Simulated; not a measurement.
# TaGePt in the AlB2 type: Migdal–Eliashberg transition temperature

What Tc do the phonons of TaGePt in the AlB2 type give, and how does it depend on μ*? The cell shown first is a relaxed one, from steps not shown here.

Program: an electronic-structure code. Level of theory: DFT PBE, scalar-relativistic, plane waves, PAW; PAW set soft_1. Results are calculated unless marked as measured.

The structure was built from a prototype and need not be the compound's stable phase.

## 1. The cell after earlier relaxation steps

It takes space group P-6m2 (No. 187, hexagonal). The conventional cell has a = 4.375 Å, b = 4.375 Å, c = 2.928 Å, α = 90.00°, β = 90.00°, γ = 120.00°. Nearest to Ta lie 6 Pt at 2.92 Å and 6 Ge at 2.92 Å and 2 Ta at 2.93 Å. Nearest to Ge lie 3 Pt at 2.53 Å and 6 Ta at 2.92 Å and 2 Ge at 2.93 Å. Nearest to Pt lie 3 Ge at 2.53 Å and 6 Ta at 2.92 Å and 2 Pt at 2.93 Å. Farther neighbours are not listed.

Coordinates:

```cif
data_structure
_symmetry_space_group_name_H-M 'P 1'
_symmetry_Int_Tables_number 1
_cell_length_a 4.3746
_cell_length_b 4.3746
_cell_length_c 2.9283
_cell_angle_alpha 90.000
_cell_angle_beta 90.000
_cell_angle_gamma 120.000
_cell_volume 48.53
loop_
_atom_site_label
_atom_site_type_symbol
_atom_site_fract_x
_atom_site_fract_y
_atom_site_fract_z
_atom_site_occupancy
Ta1 Ta 0.00000 0.00000 0.00000 1
Ge2 Ge 0.33333 0.66667 0.50000 1
Pt3 Pt 0.66667 0.33333 0.50000 1
```

## 2. Electron–phonon run: q 3×3×2, k 6×6×8, scattering 8×8×12

The run that gives the couplings also evaluates McMillan's and Allen and Dynes's formulas and, where asked, the Eliashberg equations, over a range of μ*.

Input file input.yaml:

```yaml
crystal:
  lattice:
    - [4.3745863277, 3.2018e-06, 0.0]
    - [-2.1872959367, 3.78850129, 0.0]
    - [0.0, 0.0, 2.9283190932]
  atoms:
    - { symbol: Ta, position: [0.0, 0.0, 0.0] }
    - { symbol: Ge, position: [0.3333333333, 0.6666666667, 0.5] }
    - { symbol: Pt, position: [0.6666666667, 0.3333333333, 0.5] }
kpoints:
  mp_grid: { grid: [6, 6, 8] }
hamiltonian:
  xc: pbe
  pseudopotentials: { kind: paw, paw: { folder: soft_1 } }
scf:
  occupations: { method: methfessel_paxton, width: 0.2 }
output:
  eigenvalues: true
phonons:
  method: dfpt
  qmesh: [3, 3, 2]
  temperatures: { t_max: 1000, t_step: 50 }
  qpath:
    path:
      - [[0.0, 0.0, 0.0], [0.5, 0.0, 0.0], [0.33333333, 0.33333333, 0.0], [0.0, 0.0, 0.0], [0.0, 0.0, 0.5], [0.5, 0.0, 0.5], [0.33333333, 0.33333333, 0.5], [0.0, 0.0, 0.5]]
      - [[0.5, 0.0, 0.5], [0.5, 0.0, 0.0]]
      - [[0.33333333, 0.33333333, 0.5], [0.33333333, 0.33333333, 0.0]]
    npoints: 10
  electrical_resistivity:
    mesh: [8, 8, 12]
    temperatures: [20.0, 50.0, 77.0, 100.0, 150.0, 200.0, 300.0, 400.0, 600.0, 800.0]
  superconductivity: { mesh: [8, 8, 12] }
```

Command:

```
$ dft run input.yaml --threads 4 --pin off --max-ram 12288MiB --backend cpu --events-out ev --progress --plain --runs-dir out
```

Numbers of over 12 decimals in the logs are rounded to 6 here.

The program printed:

```text
Engine: dft, aarch64-unknown-linux-gnu
Pseudopotentials: kind: paw
Pseudopotential: Ta, paw, valence charge 13, recommended cutoff 420 eV (normal), soft_1/Ta.paw
Pseudopotential: Ge, paw, valence charge 14, recommended cutoff 420 eV (normal), soft_1/Ge.paw
Pseudopotential: Pt, paw, valence charge 18, recommended cutoff 420 eV (normal), soft_1/Pt.paw
Functional definition: PBE
  parameter kappa = 0.804
  parameter beta = 0.066725
  exchange = pbe_x(kappa = kappa, mu = beta*pi^2/3)
  correlation = pbe_c(beta = beta)
Crystal: 3 atoms, lattice volume = 48.531 Å³
Basis set: ecut = 420 eV, 963 PW (Γ), exchange–correlation on 60×60×40 points (8 copies of the dense FFT grid, shifted against one another)
Bands: 27, of which v1, the nominal top of the filled ones, is band 23 counted from 1 (22 counted from 0)
Symmetry: 12 space group operations
k-points: 35 of 288 (time reversal used)
Non-local potential: Ta, projectors of the file, l = 0: 3, l = 1: 2, l = 2: 2, l = 3: 1
Non-local potential: Ge, projectors of the file, l = 0: 2, l = 1: 2, l = 2: 3, l = 3: 1
Non-local potential: Pt, projectors of the file, l = 0: 3, l = 1: 2, l = 2: 2, l = 3: 1
PAW form: soft (Blöchl's): semilocal exchange-correlation on the pseudo side does not see the compensation charge
PAW one-centre angular grid: Ta, 590 points (default); XC on 64 Gauss nodes
PAW one-centre angular grid: Ge, 590 points (default); XC on 64 Gauss nodes
PAW one-centre angular grid: Pt, 590 points (default); XC on 64 Gauss nodes
Initial density: superposition of atomic densities (chi_scale 0.1, normalization cell, long waves kept (reshape's long-wave potential 0.00 eV rms))
Initial wavefunctions: pseudopotential atomic-orbital guess
Functional: x = pbe(κ = 0.804, μ = 0.219515), c = pbe(β = 0.066725)
SCF iter   1: F=—  HF=-26759.900625 eV  |F-HF|=—  |Δ(HF+E_count)|=         —  Δρ=2.23e-1  dr2=5.04e1  ethr=3.10e-3  ⟨swp⟩=4.0  Hψ=3220  notcnv=0
preconditioner: auto → none  [metal: Δε(μ)=0.013 eV  Ē_g=13.249 eV  σ=0.200 eV  W_gap=0.06  n_scr=8 (ndim 8)  ℏωp=28.7 eV  f_vac=0.000  D(μ)=2.07/eV (n_scr^D=20)  sad-step TF]
SCF iter   2: F=—  HF=-26757.419879 eV  |F-HF|=—  |Δ(HF+E_count)|=    2.48e0  S|Δr|=    0.00e0  Δρ=1.64e-1  dr2=2.92e1  ethr=3.10e-3  ⟨swp⟩=2.0  Hψ=1571  notcnv=0  defer=2
SCF iter   3: F=—  HF=-26754.172904 eV  |F-HF|=—  |Δ(HF+E_count)|=    3.25e0  S|Δr|=    0.00e0  Δρ=3.29e-2  dr2=6.89e-1  ethr=3.10e-3  ⟨swp⟩=3.0  Hψ=1589  notcnv=0  defer=2
SCF iter   4: F=—  HF=-26754.087935 eV  |F-HF|=—  |Δ(HF+E_count)|=   8.50e-2  S|Δr|=    0.00e0  Δρ=7.88e-3  dr2=6.10e-2  ethr=1.53e-3  ⟨swp⟩=1.7  Hψ=1269  notcnv=0  defer=1
SCF iter   5: F=—  HF=-26754.076071 eV  |F-HF|=—  |Δ(HF+E_count)|=   1.19e-2  S|Δr|=    0.00e0  Δρ=2.43e-3  dr2=3.41e-3  ethr=1.36e-4  ⟨swp⟩=2.0  Hψ=1445  notcnv=0  defer=1
SCF iter   6: F=—  HF=-26754.075195 eV  |F-HF|=—  |Δ(HF+E_count)|=   8.76e-4  S|Δr|=    0.00e0  Δρ=6.30e-4  dr2=2.68e-4  ethr=7.58e-6  ⟨swp⟩=2.0  Hψ=1456  notcnv=0  defer=1
SCF iter   7: F=—  HF=-26754.075128 eV  |F-HF|=—  |Δ(HF+E_count)|=   6.73e-5  S|Δr|=    0.00e0  Δρ=1.96e-4  dr2=2.46e-5  ethr=5.95e-7  ⟨swp⟩=2.0  Hψ=1434  notcnv=0  defer=1
SCF iter   8: F=—  HF=-26754.075108 eV  |F-HF|=—  |Δ(HF+E_count)|=   1.96e-5  S|Δr|=    0.00e0  Δρ=6.75e-5  dr2=8.70e-7  ethr=5.48e-8  ⟨swp⟩=2.0  Hψ=1451  notcnv=0  defer=1
SCF iter   9: F=—  HF=-26754.075116 eV  |F-HF|=—  |Δ(HF+E_count)|=   8.18e-6  S|Δr|=    0.00e0  Δρ=6.45e-6  dr2=2.42e-8  ethr=1.93e-9  ⟨swp⟩=2.6  Hψ=1585  notcnv=0  defer=1
SCF iter  10: F=—  HF=-26754.075116 eV  |F-HF|=—  |Δ(HF+E_count)|=   3.07e-9  S|Δr|=    0.00e0  Δρ=1.46e-6  dr2=1.73e-9  ethr=5.38e-11  ⟨swp⟩=2.2  Hψ=1228  notcnv=0  defer=1
[...]
SCF 1 converged in 12 iterations: F = -26754.075116 eV  dr2 = 2.79e-13
  greatest PAW one-centre occupation: 1.000 electrons in one spin orbital (limit 2), on the Pt atom at site 2 (counted from 0), in its partial waves of l = 0
phonons: the bands overlap, so this run is a metal and interpolates without the dipole-dipole term. If the crystal is really an insulator or semiconductor, its LO-TO splitting is missing
NSCF: frozen V_eff on 35 k-points
NSCF: frozen V_eff on 100 k-points
DFPT response loops at q = (0, 0, 0) (fractional): preconditioner auto → Kerker (q_TF=auto, 2.694 Å⁻¹) (partly filled bands, converged f_vac=0.000); β = 1.00, the filter's whole step (`scf.mixing.beta` (0.50) is not read by the response loops under this deck's `scf.mixing.preconditioner`; to damp them name `kerker` or `kerker_dos`, under which they read `scf.mixing.beta`, and type it under 1.00, their step now; both keys bind the ground state too); Broyden in place of MSR1
NSCF: frozen V_eff on 200 k-points
DFPT response loops at q = (0, 0, -0.5) (fractional): mixed as the last ones told, above
NSCF: frozen V_eff on 360 k-points
DFPT response loops at q = (0, 0.333333, 0) (fractional): mixed as the last ones told, above
NSCF: frozen V_eff on 360 k-points
DFPT response loops at q = (0, 0.333333, -0.5) (fractional): mixed as the last ones told, above
NSCF: frozen V_eff on 360 k-points
DFPT response loops at q = (0.333333, 0.333333, 0) (fractional): mixed as the last ones told, above
NSCF: frozen V_eff on 360 k-points
DFPT response loops at q = (0.333333, 0.333333, -0.5) (fractional): mixed as the last ones told, above
[...]
SCF iter   3: F=—  HF=-26754.172904 eV  |F-HF|=—  |Δ(HF+E_count)|=    3.25e0  S|Δr|=    0.00e0  Δρ=3.29e-2  dr2=6.89e-1  ethr=3.10e-3  ⟨swp⟩=3.0  Hψ=1589  notcnv=0  defer=2
SCF iter   4: F=—  HF=-26754.087935 eV  |F-HF|=—  |Δ(HF+E_count)|=   8.50e-2  S|Δr|=    0.00e0  Δρ=7.88e-3  dr2=6.10e-2  ethr=1.53e-3  ⟨swp⟩=1.7  Hψ=1269  notcnv=0  defer=1
SCF iter   5: F=—  HF=-26754.076071 eV  |F-HF|=—  |Δ(HF+E_count)|=   1.19e-2  S|Δr|=    0.00e0  Δρ=2.43e-3  dr2=3.41e-3  ethr=1.36e-4  ⟨swp⟩=2.0  Hψ=1445  notcnv=0  defer=1
SCF iter   6: F=—  HF=-26754.075195 eV  |F-HF|=—  |Δ(HF+E_count)|=   8.76e-4  S|Δr|=    0.00e0  Δρ=6.30e-4  dr2=2.68e-4  ethr=7.58e-6  ⟨swp⟩=2.0  Hψ=1456  notcnv=0  defer=1
SCF iter   7: F=—  HF=-26754.075128 eV  |F-HF|=—  |Δ(HF+E_count)|=   6.73e-5  S|Δr|=    0.00e0  Δρ=1.96e-4  dr2=2.46e-5  ethr=5.95e-7  ⟨swp⟩=2.0  Hψ=1434  notcnv=0  defer=1
SCF iter   8: F=—  HF=-26754.075108 eV  |F-HF|=—  |Δ(HF+E_count)|=   1.96e-5  S|Δr|=    0.00e0  Δρ=6.75e-5  dr2=8.70e-7  ethr=5.48e-8  ⟨swp⟩=2.0  Hψ=1451  notcnv=0  defer=1
SCF iter   9: F=—  HF=-26754.075116 eV  |F-HF|=—  |Δ(HF+E_count)|=   8.18e-6  S|Δr|=    0.00e0  Δρ=6.45e-6  dr2=2.42e-8  ethr=1.93e-9  ⟨swp⟩=2.6  Hψ=1585  notcnv=0  defer=1
[...]
400.00      8.2634e1              no      9.3333e1      9.3333e1      6.1237e1        8.5214e1          8.1572e1
    600.00      1.2549e2              no      1.4162e2      1.4162e2      9.3210e1        1.2935e2          1.2381e2
    800.00      1.6839e2              no      1.8982e2      1.8982e2      1.2552e2        1.7370e2          1.6611e2
  mean free path at 20 K (of a tensor a third of its trace): 493 nm by what each carries, 273 by the Fermi surface alone
  Hall coefficient in a weak field at 20 K (a third of the trace): -1.420e-10 m³/C (how far it moves between the two finest meshes is not known); by each state's relaxation time: -1.635e-10 m³/C; by a constant relaxation time: -1.611e-10 m³/C
  mean free path at 50 K (of a tensor a third of its trace): 31.6 nm by what each carries, 20.9 by the Fermi surface alone
  Hall coefficient in a weak field at 50 K (a third of the trace): -2.522e-10 m³/C (how far it moves between the two finest meshes is not known); by each state's relaxation time: -2.588e-10 m³/C; by a constant relaxation time: -1.616e-10 m³/C
  mean free path at 77 K (of a tensor a third of its trace): 14.2 nm by what each carries, 10.0 by the Fermi surface alone
  Hall coefficient in a weak field at 77 K (a third of the trace): -2.452e-10 m³/C (how far it moves between the two finest meshes is not known); by each state's relaxation time: -2.482e-10 m³/C; by a constant relaxation time: -1.617e-10 m³/C
  mean free path at 100 K (of a tensor a third of its trace): 9.63 nm by what each carries, 7.00 by the Fermi surface alone
  Hall coefficient in a weak field at 100 K (a third of the trace): -2.400e-10 m³/C (how far it moves between the two finest meshes is not known); by each state's relaxation time: -2.422e-10 m³/C; by a constant relaxation time: -1.618e-10 m³/C
  mean free path at 150 K (of a tensor a third of its trace): 5.80 nm by what each carries, 4.29 by the Fermi surface alone
  Hall coefficient in a weak field at 150 K (a third of the trace): -2.346e-10 m³/C (how far it moves between the two finest meshes is not known); by each state's relaxation time: -2.360e-10 m³/C; by a constant relaxation time: -1.622e-10 m³/C
  mean free path at 200 K (of a tensor a third of its trace): 4.19 nm by what each carries, 3.12 by the Fermi surface alone
  Hall coefficient in a weak field at 200 K (a third of the trace): -2.321e-10 m³/C (how far it moves between the two finest meshes is not known); by each state's relaxation time: -2.332e-10 m³/C; by a constant relaxation time: -1.627e-10 m³/C
  mean free path at 300 K (of a tensor a third of its trace): 2.71 nm by what each carries, 2.03 by the Fermi surface alone
  Hall coefficient in a weak field at 300 K (a third of the trace): -2.304e-10 m³/C (how far it moves between the two finest meshes is not known); by each state's relaxation time: -2.308e-10 m³/C; by a constant relaxation time: -1.639e-10 m³/C
  mean free path at 400 K (of a tensor a third of its trace): 2.01 nm by what each carries, 1.50 by the Fermi surface alone
  Hall coefficient in a weak field at 400 K (a third of the trace): -2.307e-10 m³/C (how far it moves between the two finest meshes is not known); by each state's relaxation time: -2.308e-10 m³/C; by a constant relaxation time: -1.655e-10 m³/C
  mean free path at 600 K (of a tensor a third of its trace): 1.31 nm by what each carries, 0.989 by the Fermi surface alone
  Hall coefficient in a weak field at 600 K (a third of the trace): -2.335e-10 m³/C (how far it moves between the two finest meshes is not known); by each state's relaxation time: -2.332e-10 m³/C; by a constant relaxation time: -1.697e-10 m³/C
  mean free path at 800 K (of a tensor a third of its trace): 0.979 nm by what each carries, 0.737 by the Fermi surface alone
  Hall coefficient in a weak field at 800 K (a third of the trace): -2.353e-10 m³/C (how far it moves between the two finest meshes is not known); by each state's relaxation time: -2.350e-10 m³/C; by a constant relaxation time: -1.743e-10 m³/C
  the resistivity times a path that all electrons share, by the Fermi surface of the deck's mesh alone (a third of the trace): 1.247e-15 Ω·m²
  not converged in the mesh (λ; λ_tr; the resistivity at 20 K by 54.71 %; the resistivity at 50 K by 56.90 %; the resistivity at 77 K by 55.77 %; the resistivity at 100 K by 55.29 %; the resistivity at 150 K by 55.15 %; the resistivity at 200 K by 55.47 %; the resistivity at 300 K by 56.66 %; the resistivity at 400 K by 57.59 %; the resistivity at 600 K by 56.62 %; the resistivity at 800 K by 53.80 %): between neighb [...]
  vibrations of 18 cells: unjudged by the run; compare a larger repeat
  the changes of the potential over all sites missed a rigid shift's by 0.00 % (the site terms' by 0.03 %)
  between the force constants' wavevectors the phonons are obtained by Fourier interpolation alone: along a vector of fewer than three repeats the shortest translation of the supercell is 5.857 Å, and under 7.500 Å the phonon self-energy is left out by default: enlarge phonons.supercell (under dfpt, phonons.qmesh)
--- Superconductivity: potentials and phonons of a 3×3×2 supercell ---
           mesh         λ    ħω_log (meV)  μ* declared at (meV)
         8×8×12    0.9821           9.495               11.465
          4×4×6    0.9029           9.212               11.624
  λ by the species' shares of the modes' patterns: Ta 0.2903, Ge 0.1991, Pt 0.4928
  with the Fermi level up to 29.8 meV (the hardest mode) off, states and modes as they are: density of states 0.9536 to 1.0023 /eV of one spin and cell, λ 0.9411 to 0.9903
  transition temperature on the deck's mesh (K), isotropic and anisotropic, restricted to the Fermi surface (FSR) and over the full bandwidth (FBW), and the last with the density of states resolved in a narrower window:
        μ*   McMillan   Allen–Dynes      iso. FSR      iso. FBW    aniso. FSR    aniso. FBW  narrow window
      0.08      8.201         8.786         8.514         8.497         8.669         8.623          8.633
      0.10      7.461         7.943         7.586         7.572         7.751         7.714          7.722
      0.12      6.735         7.132         6.703         6.693         6.880         6.850          6.856
      0.13      6.378         6.738         6.281         6.272         6.463         6.435          6.441
      0.14      6.027         6.353         5.871         5.863         6.058         6.034          6.038
      0.16      5.340         5.606         5.090         5.085         5.288         5.268          5.271
      0.20      4.047         4.221         3.696         3.693         3.911         3.900          3.897
  isotope coefficients −∂ln Tc/∂ln M under μ* = 0.13, the force constants as they are, of the isotropic transitions restricted to the Fermi surface and over the full bandwidth: Ta 0.084 and 0.083, Ge 0.060 and 0.060, Pt 0.300 and 0.299
  gaps at the Fermi level over the full bandwidth under μ* = 0.1, 1.928 K: 0.630 to 1.791 meV
  gaps at the Fermi level over the full bandwidth under μ* = 0.13, 1.609 K: 0.463 to 1.501 meV
  gaps at the Fermi level over the full bandwidth under μ* = 0.16, 1.317 K: 0.325 to 1.237 meV
  not converged in the mesh (λ, the transition temperature): between neighbouring meshes, the two finest first, λ moves by 8.06 % and the anisotropic transition temperature over the full bandwidth at μ* = 0.13 by 18.94 %; converged means that the two finest part by at most 2.00 % and 5.00 %
  vibrations of 18 cells: unjudged by the run; compare a larger repeat
  the changes of the potential over all sites missed a rigid shift's by 0.00 % (the site terms' by 0.03 %)
  between the force constants' wavevectors the phonons are obtained by Fourier interpolation alone: along a vector of fewer than three repeats the shortest translation of the supercell is 5.857 Å, and under 7.500 Å the phonon self-energy is left out by default: enlarge phonons.supercell (under dfpt, phonons.qmesh)
[key lines of the parts left out:]
SCF converged after 12 iterations
Free energy (F): -26754.075116 eV
Fermi energy:    19.537242 eV
```

It took 4.5 min on 4 threads of Arm Neoverse V1, shared host; peak memory 0.94 GiB; 18 min of CPU time.

Numbers from this step:

```
volume per atom                                                                : 16.18 Å³/atom
metallic on mesh                                                               : yes
gap on the k-mesh                                                              : 0 eV
zero point energy                                                              : 0.07135 eV/cell
share of imaginary modes in the plain interpolation between solved wavevectors : 0
highest frequency, solved or plainly interpolated                              : 241 cm⁻¹
Debye temperature (second moment)                                              : 263 K
resistivity at 300 K                                                           : 61.27 μΩ cm, mean of the axes
coupling constant λ                                                            : 0.9821
density of states at the Fermi level                                           : 0.9931 states/eV a spin and cell
log mean phonon energy ħω_log                                                  : 9.495 meV
transport coupling constant λ_tr                                               : 0.9347, 0.9347, 0.9862 (xx, yy, zz)
Drude plasma energy                                                            : 3.973, 3.973, 4.9 eV (xx, yy, zz)
resistivity times mean free path                                               : 14.25, 14.25, 8.914 × 10⁻¹⁶ Ω m² (xx, yy, zz)
second-moment phonon energy ħω₂                                                : 11.46 meV
```

Transition temperatures:

```
  μ*  McMillan Tc (K)  Allen–Dynes Tc (K)  isotropic Fermi-surface Tc (K)  isotropic full bandwidth Tc (K)  anisotropic Fermi-surface Tc (K)  anisotropic full bandwidth Tc (K)  anisotropic narrow window Tc (K)
0.08              8.2                8.79                            8.51                              8.5                              8.67                               8.62                              8.63
 0.1             7.46                7.94                            7.59                             7.57                              7.75                               7.71                              7.72
0.12             6.73                7.13                             6.7                             6.69                              6.88                               6.85                              6.86
0.13             6.38                6.74                            6.28                             6.27                              6.46                               6.44                              6.44
0.14             6.03                6.35                            5.87                             5.86                              6.06                               6.03                              6.04
0.16             5.34                5.61                            5.09                             5.08                              5.29                               5.27                              5.27
 0.2             4.05                4.22                             3.7                             3.69                              3.91                                3.9                               3.9
```

[end of part 1 of 3]

[Logs are printed without paths, hosts, clocks, repeated set-up lines and the standing remarks that a program may print on its own settings, such as how far it seeks lower states.]

[Hosts, paths, dates, database ids (printed as entryN), source tags and the programs' standing remarks are cut or masked in the printed files.]
